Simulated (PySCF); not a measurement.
Gas-phase reaction: 5 BH₂F ⇌ 2 BF₂ + HF + 3 BH₃

Method: PySCF energies (xtb for GFN2) plus ideal-gas RRHO corrections (1 bar). † marks an energy on the PBE0/def2-TZVP geometry and frequencies; other levels use their own. MP2 freezes the core. 6-31G* has spherical d functions here. Open shells (unrestricted): BF₂ (multiplicity 2); the rest are closed-shell singlets. GFN2 has no spin-polarisation term. B3LYP is the form with VWN-RPA correlation. BH₂F: computed as isolated molecules; such fragments, hydroxides, amides, oligomers or adducts are transient or little studied in the gas. MP2 isn't extrapolated to the basis-set limit.

PBE0/def2-SVP† gives ΔH°(298 K) = 608 kJ.

### Question
What do MP2/def2-SVP†, B3LYP/6-31G*, GFN2-xTB give?

### Answer
MP2/def2-SVP†: 604 kJ; B3LYP/6-31G*: 642 kJ; GFN2-xTB: 751 kJ. For scale, ΔH°(298 K) is 608 kJ at this level, 600 kJ at ωB97M-V/def2-TZVP†, and runs from 489 to 751 kJ over the 20 levels computed.
